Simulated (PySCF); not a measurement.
Gas-phase reaction: 2 C2F6 + 5 CH4 + C3H4 (propyne) = 6 CH3CHF2

Method: PySCF energies plus ideal-gas RRHO corrections (1 bar). † marks an energy on the PBE0/def2-TZVP geometry and frequencies; other levels use their own. CCSD(T) freezes the core. All species are closed-shell singlets. B3LYP is the form with VWN-RPA correlation. CCSD(T) isn't extrapolated to the basis-set limit.

PBE0/def2-TZVP gives ΔH°(298 K) = -173 kJ.

### Question
What do ωB97M-V/def2-TZVP†, CCSD(T)/def2-SVP†, B3LYP/def2-TZVP† give?

### Answer
ωB97M-V/def2-TZVP†: -148 kJ; CCSD(T)/def2-SVP†: -105 kJ; B3LYP/def2-TZVP†: -147 kJ. For scale, ΔH°(298 K) is -173 kJ at this level, -148 kJ at ωB97M-V/def2-TZVP†, and runs from -370 to -94 kJ over the 19 levels computed († marks an energy on the PBE0/def2-TZVP geometry).
